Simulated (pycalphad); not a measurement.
An equivalent pycalphad script:

```python
from pycalphad import Database, equilibrium, calculate, variables as v
import numpy as np
db = Database('COST507.tdb')
comps = ['AL', 'TI', 'VA']
phases = ['AL11TI5', 'AL2TI', 'AL3M_D022', 'ALM_D019', 'ALTI', 'BCC_A2', 'FCC_A1', 'HCP_A3', 'LIQUID']
eq = equilibrium(db, comps, phases, {v.X('TI'): 0.0215, v.T: np.arange(1850, 499, -75), v.P: 101325, v.N: 1}, output=['HM', 'SM'])
```

Source of the numbers: pycalphad with the COST 507 light-alloy database (1999); pressure 1 atm. The data set is of 1999 and partly superseded. Amounts are mole fractions of atoms. Diffusion is slow at the low end, where real alloys seldom reach equilibrium.

Results at three of the temperatures:

```
T = 1775.00 K, P = 101325 Pa, N = 1 mol of atoms
G = -109442 J/mol, H = 53594 J/mol, S = 91.85 J/(mol K)  (SER reference)
chemical potentials (J/mol): Al -107769, Ti -185593
phase             fraction      x(Al)      x(Ti)
LIQUID              1.0000     0.9785     0.0215
```

```
T = 1325.00 K, P = 101325 Pa, N = 1 mol of atoms
G = -70110 J/mol, H = 39221 J/mol, S = 82.51 J/(mol K)  (SER reference)
chemical potentials (J/mol): Al -68356, Ti -149944
phase             fraction      x(Al)      x(Ti)
LIQUID              1.0000     0.9785     0.0215
```

```
T = 500.00 K, P = 101325 Pa, N = 1 mol of atoms
G = -18317 J/mol, H = 2094 J/mol, S = 40.82 J/(mol K)  (SER reference)
chemical potentials (J/mol): Al -15579, Ti -142921
phase             fraction      x(Al)      x(Ti)
FCC_A1              0.9144     0.9999   0.000119
AL3M_D022           0.0856     0.7500     0.2500
```

Changes of the phase set, refined by bisection:

```tsv
T (K)	phases above	phases below
1314.6	liquid	AL3M_D022 + liquid
938.0	AL3M_D022 + liquid	AL3M_D022 + fcc
```

Database names, with the compositions (at.%) that they take in these runs: AL3M_D022: Al 75 Ti 25. FCC_A1 is fcc.
